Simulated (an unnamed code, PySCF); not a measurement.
The unnamed code was given this input:
Input for the unnamed code:
```yaml
crystal:
  periodic: [false, false, false]
  atoms:
    - {symbol: C, position_ang: [-1.11686068, 0.91448982, -0.18267305]}
    - {symbol: C, position_ang: [-0.00600462, -0.10553909, -0.23022074]}
    - {symbol: C, position_ang: [1.42178445, 0.38014405, 0.02525684]}
    - {symbol: O, position_ang: [-0.23004934, -1.29325109, 0.38519967]}
    - {symbol: H, position_ang: [-0.85733112, 1.80854267, -0.74313154]}
    - {symbol: H, position_ang: [-1.30269267, 1.20090080, 0.85824662]}
    - {symbol: H, position_ang: [-2.06150487, 0.52287621, -0.56590955]}
    - {symbol: H, position_ang: [0.10248991, -0.34324818, -1.33571515]}
    - {symbol: H, position_ang: [1.48797609, 0.65481127, 1.08373012]}
    - {symbol: H, position_ang: [2.15372029, -0.41439145, -0.12331973]}
    - {symbol: H, position_ang: [1.67146351, 1.23495232, -0.59517657]}
    - {symbol: H, position_ang: [-1.14724139, -1.45300350, 0.66550005]}
basis:
  gaussian:
    orbitals: def2-SVP
total_charge: 1
magnetization: {spin_polarized: true, initial_magnetization: 1}
correlation: {method: mp2, electrons: outside_noble_gas}
accuracy: high
```

Question: Give the equivalent PySCF input.

Answer: This is not unique; one that fits is 
```python
from pyscf import gto, scf, mp

mol = gto.M(
    atom='''
C    -1.11686068    0.91448982   -0.18267305
C    -0.00600462   -0.10553909   -0.23022074
C     1.42178445    0.38014405    0.02525684
O    -0.23004934   -1.29325109    0.38519967
H    -0.85733112    1.80854267   -0.74313154
H    -1.30269267    1.20090080    0.85824662
H    -2.06150487    0.52287621   -0.56590955
H     0.10248991   -0.34324818   -1.33571515
H     1.48797609    0.65481127    1.08373012
H     2.15372029   -0.41439145   -0.12331973
H     1.67146351    1.23495232   -0.59517657
H    -1.14724139   -1.45300350    0.66550005
''',
    basis='def2-svp',
    charge=1,
    spin=1,
    verbose=4,
)

mf = scf.UHF(mol)
mf.kernel()

pt = mp.MP2(mf, frozen=4)
pt.kernel()
print('E(MP2) = %.10f' % pt.e_tot)
```

Both were run: the unnamed code gave -193.221305 Eh and PySCF -193.221306 Eh, 0.001 mEh apart.
